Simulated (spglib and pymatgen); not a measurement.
K(IO3)2 in P2₁/c

```cif
data_I8K4O24
_chemical_formula_sum 'K4 I8 O24'
_space_group_name_H-M_alt 'P21/c'
_space_group_IT_number 14
_space_group_name_Hall '-P 2ybc'
_cell_length_a 10.68963
_cell_length_b 7.56769
_cell_length_c 8.80181
_cell_angle_alpha 90.000
_cell_angle_beta 112.856
_cell_angle_gamma 90.000
loop_
_atom_site_label
_atom_site_type_symbol
_atom_site_symmetry_multiplicity
_atom_site_Wyckoff_symbol
_atom_site_fract_x
_atom_site_fract_y
_atom_site_fract_z
_atom_site_occupancy
K1 K 4 e 0.20110 0.25110 0.33800 1
I1 I 4 e 0.12420 0.79710 0.07170 1
I2 I 4 e 0.50540 0.06490 0.20780 1
O1 O 4 e 0.06090 0.95040 0.18600 1
O2 O 4 e 0.23460 0.65210 0.23620 1
O3 O 4 e 0.03190 0.33600 0.01170 1
O4 O 4 e 0.32060 0.04810 0.14280 1
O5 O 4 e 0.46360 0.35560 0.38270 1
O6 O 4 e 0.43120 0.47360 0.08230 1
```

Task: How many optical modes are there at Γ, of which symmetry, and which show in IR and Raman spectra?

Result: Point group 2/m, 36 atoms in the primitive cell, 108 modes. Γ = 27Ag + 27Bg + 27Au + 27Bu. Acoustic: Au + 2Bu. IR active: 26Au + 25Bu. Raman active: 27Ag + 27Bg. Silent: none. (Labels as in phonopy's character tables, standard setting.)

Structure: Materials Project mp-1199086, relaxed with DFT. By spglib and pymatgen, symprec 0.01 Å.
